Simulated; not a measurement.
System: Si2H5 (charge -1, singlet). It need not be the lowest isomer of its formula. Whether it binds its extra electron was not tested at this geometry. 
Structure (B3LYP-D3(BJ)/def2-TZVP minimum search):
```xyz
7

Si    -0.0025     0.2060     1.2648
Si     0.0003    -0.0717    -1.0945
H     -1.1137    -0.8368     1.4581
H      1.1454    -0.7965     1.4561
H      0.0239    -1.4314    -1.7538
H     -1.1840     0.5713    -1.7716
H      1.1597     0.6131    -1.7737
```
Charge -1, spin multiplicity 1.

Basis-set convergence of Hartree-Fock and CCSD(T) correlation energies (hartree) with the program. Valence correlation only, unless marked. No spin-orbit coupling. No relativistic terms. This anion needs diffuse functions, which these sets lack.

```csv
basis,functions,E(HF),"E(corr, CCSD(T))"
def2-SVP,61,-580.56018,-0.27310
def2-TZVPP,154,(withheld),(withheld)
```

Problem. Fill in the missing entries.

Solution. 
- def2-TZVPP, E(HF): -580.76581
- def2-TZVPP, E(corr, CCSD(T)): -0.33785
